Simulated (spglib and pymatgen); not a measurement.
# ZrBr: one structure

```cif
data_Br4Zr4
_chemical_formula_sum 'Zr4 Br4'
_space_group_name_H-M_alt 'C2/m'
_space_group_IT_number 12
_space_group_name_Hall '-C 2y'
_cell_length_a 6.10922
_cell_length_b 3.54332
_cell_length_c 10.03677
_cell_angle_alpha 90.000
_cell_angle_beta 105.623
_cell_angle_gamma 90.000
loop_
_atom_site_label
_atom_site_type_symbol
_atom_site_symmetry_multiplicity
_atom_site_Wyckoff_symbol
_atom_site_fract_x
_atom_site_fract_y
_atom_site_fract_z
_atom_site_occupancy
Zr1 Zr 4 i 0.27940 0.00000 0.37932 1
Br1 Br 4 i 0.14094 0.00000 0.81560 1
```

Question: Which lines does a powder of this crystal give with Cu Kα radiation (λ = 1.54184 Å)?

Answer: Simulated powder pattern, Cu Kα, λ = 1.54184 Å (kinematic, ideal powder, no thermal factors, no anomalous dispersion; the 30 strongest lines at most, above 1 %, up to 2θ = 90°):

```tsv
2θ (°)	I/Imax (%)	hkl
9.15	39	(001)
18.36	18	(002)
29.43	5.4	(110)
29.60	6.0	(-1 1 1)
30.38	21	(200)
32.58	100	(-1 1 2)
34.17	34	(201)
37.10	24	(112)
37.21	11	(004)
41.48	25	(-2 0 4)
43.72	33	(113)
44.56	6.0	(-1 1 4)
47.00	12	(005)
51.59	13	(020)
51.88	20	(-3 1 1)
52.20	9.0	(-3 1 2)
61.06	5.6	(220)
61.28	4.6	(-1 1 6)
61.89	5.9	(-4 0 3)
63.34	11	(221)
66.87	4.6	(401)
67.64	8.4	(313)
68.26	11	(-2 2 4)
70.07	9.6	(-3 1 6)
70.95	6.6	(-1 1 7)
72.35	6.8	(025)
84.69	5.0	(-4 2 3)
84.81	5.1	(-5 1 1)
85.11	6.4	(-1 3 2)
89.19	4.5	(421)
```

The structure is the DFT-relaxed one (GGA, GGA+U or r2SCAN) of Materials Project entry mp-1065846. (spglib and pymatgen; tolerance 0.01 Å.)
